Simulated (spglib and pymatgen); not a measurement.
Zn(GaS2)2: tetragonal, a = 5.1945 Å, b = 5.1945 Å, c = 5.3687 Å, α = 90.00°, β = 90.00°, γ = 90.00°.

Q: Give the spacings of the planes (311) and (231) and the angle between them.

A: d(311) = 1.571 Å, d(231) = 1.391 Å, angle between normals 36.4°; both lie in the zone [-2 -1 7].

Q: Compute d for (-2 3 2) and (-2 2 3) and their interplanar angle.

A: d(-2 3 2) = 1.269 Å, d(-2 2 3) = 1.282 Å, angle between normals 19.7°; both lie in the zone [522].

Q: Give the spacings of the planes (3 -1 3) and (1 -2 3) and the angle between them.

A: d(3 -1 3) = 1.210 Å, d(1 -2 3) = 1.418 Å, angle between normals 31.4°; both lie in the zone [3 -6 -5].

Coordinates from mp-1078049 of the Materials Project (computed, not measured). (spglib and pymatgen; tolerance 0.01 Å.)
